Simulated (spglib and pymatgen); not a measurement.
Simulated powder pattern, Co Kα, λ = 1.79026 Å (kinematic, ideal powder, no thermal factors, no anomalous dispersion; the 14 strongest lines at most, above 1 %, up to 2θ = 90°):

```
2θ (°)  I/Imax (%)
------  ----------
10.24           18
31.53          100
36.43           65
39.76           41
41.84           32
43.54           54
52.78           73
61.97           17
62.79           14
65.83           12
69.52           42
70.75           13
86.44           12
89.18           11
```

**Question.** Which structure gives this pattern?
A) Zn3PBr3, Pm (No. 6), a = 6.5971 Å, b = 4.0066 Å, c = 6.9334 Å, α = γ = 90.00°, β = 90.63°
B) CeZnIn, P6₃/mmc (No. 194), a = b = 4.7673 Å, c = 7.3659 Å, α = β = 90.00°, γ = 120.00°
C) Ce(ZnP)3, P6₃/mmc (No. 194), a = b = 4.0276 Å, c = 20.0554 Å, α = β = 90.00°, γ = 120.00°
D) Ce2ZnNi2, Immm (No. 71), a = 4.3802 Å, b = 5.4315 Å, c = 7.8723 Å, α = β = γ = 90.00°

**Answer.** C, Ce(ZnP)3, P6₃/mmc (No. 194), a = b = 4.0276 Å, c = 20.0554 Å, α = β = 90.00°, γ = 120.00°

Other candidates: Ce2ZnNi2, DFT-relaxed, Materials Project mp-574021; CeZnIn, DFT-relaxed, Materials Project mp-1006399; Zn3PBr3, DFT-relaxed, Materials Project mp-1215629.

Structure: Materials Project mp-1213847, relaxed with DFT. (spglib and pymatgen; tolerance 0.01 Å.)
